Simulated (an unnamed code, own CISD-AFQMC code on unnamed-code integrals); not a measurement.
H3AlGe, SMILES `[AlH2][GeH]` (triplet; the order of the spin states depends on the level) (charge 0, multiplicity 3). This triplet lies 0.24 eV above the relaxed singlet at the level composite: frozen-core CCSD(T) with HF/cc-pVQZ and the correlation energy extrapolated as X^-3 from cc-pVTZ and cc-pVQZ, plus CCSDT(Q) minus CCSD(T) in cc-pVDZ // PBE0-D3(BJ)/def2-TZVP (unnamed code); other levels give the other order.

Cartesian coordinates (Å):
```xyz
5

Al    -0.8866    -0.0346     0.0127
Ge     1.4655    -0.6149     0.0237
H     -1.9125    -1.2350     0.0945
H     -1.3129     1.4909    -0.0687
H      2.6465     0.3937    -0.0623
```
Charge 0, spin multiplicity 3.

Frozen-core energies in cc-pVDZ from the unnamed code at a geometry from PBE0-D3(BJ)/def2-TZVP; the HF reference has <S^2> = 2.01 and the T1 diagnostic is 0.014.

| level | energy (Ha) |
|---|---|
| HF | -2318.95200 |
| MP2 | -2319.09843 |
| CCSD | -2319.13432 |
| CCSD(T) | -2319.13927 |

Task: Estimate the energies of CCSDT, phaseless AFQMC, CISD trial (own CISD-AFQMC code on the unnamed code integrals; ±0.16 mHa) and CCSDT(Q), and give each level's difference from CCSDT(Q).

Result: 
```csv
level,energy (Ha),difference from CCSDT(Q) (mHa)
MP2,-2319.09843,42.00
CCSD,-2319.13432,6.10
CCSD(T),-2319.13927,1.16
CCSDT,-2319.14029,0.14
"phaseless AFQMC, CISD trial (own CISD-AFQMC code on the unnamed code integrals; ±0.16 mHa)",-2319.14036,0.07
CCSDT(Q),-2319.14043,0.00
```
